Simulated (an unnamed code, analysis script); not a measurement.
## Energy of spin spirals in CrPdO2

Spirals are solved in the crystal's own cell at each q. What do they say of the order in CrPdO2?

Calculated with the unnamed code; PBE with U = 3.5 eV on Cr d, PAW set soft_2.

**What experiment says.**

For PdCrO2, delafossite (NaCl-flux-grown single crystal, zero field, 2 K), “Magnetic structure of the conductive triangular-lattice antiferromagnet PdCrO2” (2014, arxiv:1403.2804) gives, by single-crystal neutron diffraction, magnetic refinement: moment (ordered moment per Cr, 120-degree structure models (3) and (4)) 2.2 μB [model-dependent refined moment; no uncertainty given; coplanar and non-coplanar models …].

Most raw output is cut from this account.

### Step 1. Set-up

Symmetry: R-3m, No. 166, trigonal system. Conventional cell: a = 2.944 Å, b = 2.944 Å, c = 18.058 Å, α = 90.00°, β = 90.00°, γ = 120.00°. Nearest to Cr lie 6 O at 1.97 Å. Nearest to Pd lie 2 O at 2.01 Å. Nearest to O lie 3 Cr at 1.97 Å and 1 Pd at 2.01 Å. Farther neighbours and most contacts between anions are not listed.

The cell comes from the Materials Project, a database of computed structures, and the real compound, where it exists, may take another one.

### Step 2. Two spin channels first

First a free collinear run, to see which state the typed moments lead to.

Contents of input.yaml:

```yaml
crystal:
  lattice:
    - [1.4720562901, 0.8498920953, 6.0193976397]
    - [-1.4720562901, 0.8498920953, 6.0193976397]
    - [0.0, -1.6997841907, 6.0193976397]
  atoms:
    - { symbol: Cr, position: [0.5, 0.5, 0.5], spin: 3.0 }
    - { symbol: Pd, position: [0.0, 0.0, 0.0] }
    - { symbol: O, position: [0.88867409, 0.88867409, 0.88867409] }
    - { symbol: O, position: [0.11132591, 0.11132591, 0.11132591] }
magnetization:
  spin_polarized: true
kpoints:
  mp_grid: { grid: [10, 10, 10] }
hamiltonian:
  xc: pbe
  hubbard: { sites: [{ species: Cr, l: d, u_eff: 3.5 }] }
scf:
  occupations: { method: fermi_dirac, width: 0.05 }
  max_iter: 120
  convergence: { dr2_threshold: 1.0e-08 }
output:
  write_density: true
  write_potential: true
  elf: true
  volumetric_format: npy
```

On the command line:

```console
dft run input.yaml --threads 1 --pin off --max-ram 4096MiB --backend cpu --events-out ev --progress --plain --runs-dir out
```

Elapsed: 31 s, on 1 thread of Arm Neoverse V1, shared host; peak memory 0.54 GiB.

Spin moment in the atom's sphere by atom:

| atom | spin moment in the atom's sphere (μB) |
| --- | --- |
| Cr1 | 2.45 |
| Pd2 | -0.06 |
| O3 | -0.03 |
| O4 | -0.03 |

Tables count atoms from 1; parts of the log count from 0.

The run ends ferromagnetic, with a net moment of 2.87 μB a cell. With one Cr atom carrying the moment, parallel order of its images is forced by the cell, not found.

Spin density in the ac plane of the conventional cell at fractional y = 0.000, with atoms of Cr and Pd and O within 0.2 Å of it.

Ten even steps from '0' (-0.1 e/Å³) to '9' (3.0 e/Å³), each cell a mean:
```
00000000000000
00000000000000
00000000000000
00000001000000
00000000000000
00000000000000
00000000000000
00000000000000
00000000000000
00000000000000
10000000000000
97410000000248
75210000000135
00000000000000
00000000000000
00000000000000
00000000000000
00000000000000
00000000000000
00000000000000
00000000000000
00000000000000
00000000000000
00000000000000
```
Columns run along a (2.9 Å), rows up along c (18.1 Å), edges of the conventional cell, whose origin can differ from the input's. Atoms in or near the plane, at fractional coordinates: Cr at (0.00, 0.50), Pd at (0.00, 0.00), O at (0.00, 0.89), O at (0.00, 0.11).

Valence density in the ac plane of the conventional cell at fractional y = 0.000, with atoms of Cr and Pd and O within 0.2 Å of it. It is the smooth field of the valence electrons, not physical close to the nuclei.

Values in e/Å³, 24 rows by 14 columns, each cell a mean:
```
 8  7  5  2  1  0  0  0  0  0  1  3  6  7
 1  1  1  0  0  0  0  0  0  0  0  1  1  1
 6  5  3  1  1  0  0  0  0  0  1  2  4  6
 2  1  1  1  0  0  0  1  0  0  0  1  1  2
 0  0  0  0  0  0  1  1  1  0  0  0  0  0
 0  0  0  0  0  0  0  1  0  0  0  0  0  0
 0  0  0  0  0  0  0  0  0  0  0  0  0  0
 0  0  0  0  0  1  1  1  1  1  0  0  0  0
 0  0  0  0  0  1  1  1  1  1  0  0  0  0
 0  0  0  0  0  0  0  0  0  0  0  0  0  0
 1  0  0  0  0  0  0  1  0  0  0  0  0  1
14 10  6  2  1  0  0  0  0  0  1  3  6 11
 9  7  4  1  0  0  0  0  0  0  1  2  4  8
 0  0  0  0  0  0  0  0  0  0  0  0  0  0
 0  0  0  0  0  0  0  0  0  0  0  0  0  0
 0  0  0  0  0  1  1  1  1  1  0  0  0  0
 0  0  0  0  0  1  1  1  1  0  0  0  0  0
 0  0  0  0  0  0  0  0  0  0  0  0  0  0
 0  0  0  0  0  0  1  1  1  0  0  0  0  0
 0  0  0  0  0  0  1  1  1  0  0  0  0  0
 3  3  2  1  0  0  0  0  0  0  1  1  2  3
 6  5  3  1  0  0  0  0  0  0  1  2  3  5
 1  1  1  0  0  0  0  0  0  0  0  1  1  1
10 10  7  3  1  0  0  0  0  0  1  4  7 10
```
Columns run along a (2.9 Å), rows up along c (18.1 Å), edges of the conventional cell, whose origin can differ from the input's. Atoms in or near the plane, at fractional coordinates: Cr at (0.00, 0.50), Pd at (0.00, 0.00), O at (0.00, 0.89), O at (0.00, 0.11).

ELF in the ac plane of the conventional cell at fractional y = 0.000, with atoms of Cr and Pd and O within 0.2 Å of it. It is the smooth field of the valence electrons, not physical close to the nuclei.

Ten even steps from '0' (0.02) to '9' (0.84), each cell a mean:
```
44543211123554
55542100013455
57996310137987
66642112113566
00012233321100
00013566643100
00001122211000
11122334332211
11112333322111
00001222221000
22113567652112
99742223212579
87532234322368
11113566653111
00001122211000
11122334332211
11112233322111
00001222221000
00013566653100
11111122211111
77763211124677
67886310137887
44432100012344
44553211224554
```
Columns run along a (2.9 Å), rows up along c (18.1 Å), edges of the conventional cell, whose origin can differ from the input's. Atoms in or near the plane, at fractional coordinates: Cr at (0.00, 0.50), Pd at (0.00, 0.00), O at (0.00, 0.89), O at (0.00, 0.11).

### Step 3. Mesh refined

Levels at the Fermi energy are partly filled, so moments and energy differences can hang on the k-mesh, and the state is solved again on a denser one.

input.yaml, the sections that differ from step 2:

```yaml
crystal:
  lattice:
    - [1.4720562901, 0.8498920953, 6.0193976397]
    - [-1.4720562901, 0.8498920953, 6.0193976397]
    - [0.0, -1.6997841907, 6.0193976397]
  atoms:
    - { symbol: Cr, position: [0.5, 0.5, 0.5], spin: 2.45 }
    - { symbol: Pd, position: [0.0, 0.0, 0.0] }
    - { symbol: O, position: [0.88867409, 0.88867409, 0.88867409] }
    - { symbol: O, position: [0.11132591, 0.11132591, 0.11132591] }
kpoints:
  mp_grid: { grid: [15, 15, 15] }
basis:
  ecutwfc: 420.0
checkpoint:
  read: start
  write: ck
  compress: false
  write_wavefunctions: false
  write_every: 100000
# magnetization, hamiltonian, scf: as in step 2
# output: removed
```

On the command line:

```console
dft run input.yaml --threads 4 --pin off --max-ram 16384MiB --backend cpu --events-out ev --progress --plain --runs-dir out
```

Run time: 13 s. Hardware: 4 threads; peak memory 0.94 GiB.

Spin moment in the atom's sphere by atom:

| atom | spin moment in the atom's sphere (μB) |
| --- | --- |
| Cr1 | 2.45 |
| Pd2 | -0.02 |
| O3 | -0.03 |
| O4 | -0.03 |

The run ends ferromagnetic, with a net moment of 2.93 μB a cell, against 2.87 μB on the first mesh.

Each spiral starts from these moments, tilted 90° from the rotation axis z (a flat spiral), and is free to relax. Spin–orbit coupling is switched off, so the energy does not depend on how the axis lies in the crystal. The folder named start holds the saved collinear state, from which each run begins.

The runs on spinors take the mesh 12×12×12.

### Step 4. q = (0, 0, 0)

The reference is the same input at q = 0, so that basis and exchange-correlation form match those at other q. Every q is chosen so that q/2 is a mesh vector: every spiral then samples the k-points of q = 0, and much mesh noise cancels.

input.yaml, the sections that differ from step 3:

```yaml
crystal:
  lattice:
    - [1.4720562901, 0.8498920953, 6.0193976397]
    - [-1.4720562901, 0.8498920953, 6.0193976397]
    - [0.0, -1.6997841907, 6.0193976397]
  atoms:
    - { symbol: Cr, position: [0.5, 0.5, 0.5], spin: 2.45, spin_axis: [1.0, 0.0, 0.0] }
    - { symbol: Pd, position: [0.0, 0.0, 0.0] }
    - { symbol: O, position: [0.88867409, 0.88867409, 0.88867409] }
    - { symbol: O, position: [0.11132591, 0.11132591, 0.11132591] }
kpoints:
  mp_grid: { grid: [12, 12, 12] }
magnetization:
  noncollinear: true
  spin_spiral: { q: [0.0, 0.0, 0.0] }
checkpoint:
  read: start
# hamiltonian, scf, basis: as in step 3
```

On the command line:

```console
dft run input.yaml --threads 2 --pin off --max-ram 8192MiB --backend cpu --events-out ev --progress --plain --runs-dir out
```

It took 11 min on 2 threads; peak memory 7.4 GiB; 22 min of CPU time.

The largest moment is 2.45 μB, against 2.45 μB in the collinear run.

### Step 5. q = (0.333, 0.333, 0.333)

Only q changes. The cell stays that of the crystal, since the generalised Bloch theorem carries the rotation from cell to cell.

input.yaml, as its differences from that of step 4:

```diff
@@ -23,3 +23,3 @@
   noncollinear: true
-  spin_spiral: { q: [0.0, 0.0, 0.0] }
+  spin_spiral: { q: [0.33333333, 0.33333333, 0.33333333] }
 checkpoint:
```

Wall time 12 min (2 threads); peak memory 7.5 GiB; 24 min of CPU time.

The energy of the cell lies 1.44 meV above that at q = 0, and the largest moment is 2.44 μB against 2.45 μB.

### Step 6. q = (0.5, -0.167, 0.167)

input.yaml, as its differences from that of step 5:

```diff
@@ -23,3 +23,3 @@
   noncollinear: true
-  spin_spiral: { q: [0.33333333, 0.33333333, 0.33333333] }
+  spin_spiral: { q: [0.5, -0.16666667, 0.16666667] }
 checkpoint:
```

It took 14 min on 2 threads; peak memory 8.1 GiB.

The energy of the cell lies 2.32 meV below that at q = 0, and the largest moment is 2.41 μB against 2.45 μB.

### Step 7. q = (0.5, 0.5, 0.5)

input.yaml, as its differences from that of step 6:

```diff
@@ -23,3 +23,3 @@
   noncollinear: true
-  spin_spiral: { q: [0.5, -0.16666667, 0.16666667] }
+  spin_spiral: { q: [0.5, 0.5, 0.5] }
 checkpoint:
```

Elapsed: 13 min, on 2 threads; peak memory 7.6 GiB; 27 min of CPU time.

The energy of the cell lies 2.34 meV above that at q = 0, and the largest moment is 2.44 μB against 2.45 μB.

### Step 8. q = (0.833, 0.167, 0.5)

input.yaml, as its differences from that of step 7:

```diff
@@ -23,3 +23,3 @@
   noncollinear: true
-  spin_spiral: { q: [0.5, 0.5, 0.5] }
+  spin_spiral: { q: [0.83333333, 0.16666667, 0.5] }
 checkpoint:
```

Run time: 14 min. Hardware: 2 threads; peak memory 8.1 GiB.

The energy of the cell lies 2.32 meV below that at q = 0, and the largest moment is 2.41 μB against 2.45 μB.

2 more runs differ from these in the same keys alone and are tabled below.

### Step 9. Other settings

A test of how the program answers to a changed input.

input.yaml, as its differences from that of step 8:

```diff
@@ -13,3 +13,3 @@
 hamiltonian:
-  xc: pbe
+  xc: b3-lyp
   hubbard: { sites: [{ species: Cr, l: d, u_eff: 3.5 }] }
@@ -24,3 +24 @@
   spin_spiral: { q: [0.83333333, 0.16666667, 0.5] }
-checkpoint:
-  read: start
```

On the command line:

```console
dft run input.yaml --threads 4 --pin off --max-ram 16384MiB --backend cpu --events-out ev --progress --plain --runs-dir out
```

Elapsed: 0.02 s, on 4 threads; peak memory 0.021 GiB.

The run ended with an error.

The program's message: “Error: YAML parse error: error: line 14 column 7: hamiltonian.xc: unknown variant `b3-lyp`, expected one of `lda`, `lda-pw`, `pw92`, `pbe`, `pbesol`, `rpbe`, `revpbe`, `blyp`, `pbe0`, `revpbe0`, `b3ly …”

The change that led to it: hamiltonian.xc = "b3-lyp".

### Step 10. Side runs that gave no result

| changed | outcome |
| --- | --- |
| none (memory cap of the command) | refused or stopped by the program |

### Step 11. E(q)

| q (reciprocal lattice) | path length (1/Å) | E(q) − E(0) (meV a magnetic atom) | \|m\| Cr no. 1 (μB) |
| --- | --- | --- | --- |
| (0, 0, 0) | 0.000 | 0.00 | 2.45 |
| (0.333, 0.333, 0.333) | 0.348 | 1.44 | 2.44 |
| (0.5, 0.5, 0.5) | 0.522 | 2.34 | 2.44 |
| (0.667, 0.333, 0.5) | 1.233 | -0.52 | 2.42 |
| (0.833, 0.167, 0.5) | 1.945 | -2.32 | 2.41 |
| (0.5, -0.167, 0.167) | 2.293 | -2.32 | 2.41 |
| (0.5, 0, 0) | 3.004 | -2.35 | 2.41 |

### Step 12. Results

| Item | Value |
| --- | --- |
| lowest point of the path | q = (0.5, 0, 0), -2.35 meV a magnetic atom from q = 0 |
| highest point | 2.34 meV a magnetic atom |

What this shows: The lowest point, q = (0.5, 0, 0), gains only 2.4 meV a magnetic atom, so little that mesh and basis steps could decide it. The moments change by at most 2 % from their size at q = 0, so they are nearly rigid. Computed site moments are spin alone, inside a sphere; measured ones hold the orbital part and are lowered by fluctuations. Where the measured value is a saturation moment an atom, the cell's net moment is the closer match: 2.93 μB a magnetic atom. No spin model is given, since the shells that these points fix do not link the atoms in all directions. The 7 spiral runs took 90 min of wall time, added up. The state has partly filled levels, and there a U can create or enlarge moments. The mesh is modest for this system and can leave errors of some meV. Energies are free energies at a smearing of 0.05 eV, and with partly filled levels differences shift, at times strongly, as the smearing goes to zero.

Comparison with the measured values:

| quantity | measured | PBE with U = 3.5 eV on Cr d, PAW set soft_2 |
| --- | --- | --- |
| moment (Cr) (μB) | 2.2 | 2.45 (+11.2 %) |

Measured values from arxiv:1403.2804 (2014).

Verdict: The moment is off by +11.2 %. No cell relaxation is part of this session.

[Logs and program files are shortened in this print: banners, set-up blocks, solver, clock and traceback lines can be left out without a mark of their own.]

[Logs are printed without paths, hosts, clocks, repeated set-up lines and the standing remarks that a program may print on its own settings, such as how far it seeks lower states.]

[Hosts, paths, dates, database ids (printed as entryN), source tags and the programs' standing remarks are cut or masked in the printed files.]
